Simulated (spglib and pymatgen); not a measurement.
This cell was written in a non-standard basis with a shifted origin.

```cif
data_Gd3In3Mg3
_chemical_formula_sum 'Gd3 In3 Mg3'
_space_group_name_H-M_alt 'P 1'
_space_group_IT_number 1
_cell_length_a 7.55862
_cell_length_b 8.90213
_cell_length_c 8.90213
_cell_angle_alpha 50.243
_cell_angle_beta 31.888
_cell_angle_gamma 64.878
loop_
_space_group_symop_operation_xyz
  'x, y, z'
loop_
_atom_site_label
_atom_site_type_symbol
_atom_site_fract_x
_atom_site_fract_y
_atom_site_fract_z
_atom_site_occupancy
Gd1 Gd 0.54231 0.26110 0.67352 1
Gd2 Gd 0.10766 0.69575 0.23887 1
Gd3 Gd 0.67301 0.82645 0.10817 1
In1 In 0.27432 0.59444 0.84018 1
In2 In 0.94099 0.92777 0.50685 1
In3 In 0.10766 0.26110 0.67352 1
Mg1 Mg 0.60766 0.01978 0.41484 1
Mg2 Mg 0.36634 0.26110 0.17352 1
Mg3 Mg 0.84898 0.50242 0.93220 1
```

Reduce this cell to its standard setting and name the space group.

Hexagonal, point group -6m2, Pearson symbol hP9; the primitive cell holds 9 atoms. Sites, in one of the equivalent choices of origin:

Space group P-62m (No. 189); a = b = 7.5586 Å, c = 4.7027 Å, α = β = 90.00°, γ = 120.00°

```
atom  site  symmetry       x       y       z
----  ----  --------  ------  ------  ------
Gd      3f       m2m  0.0000  0.4347  0.0000
Mg      3g       m2m  0.2413  0.2413  0.5000
In      2d      -6..  0.3333  0.6667  0.5000
In      1a      -62m  0.0000  0.0000  0.0000
```

Structure: Materials Project mp-1101056, relaxed with DFT. Analysis: spglib and pymatgen, 0.01 Å.
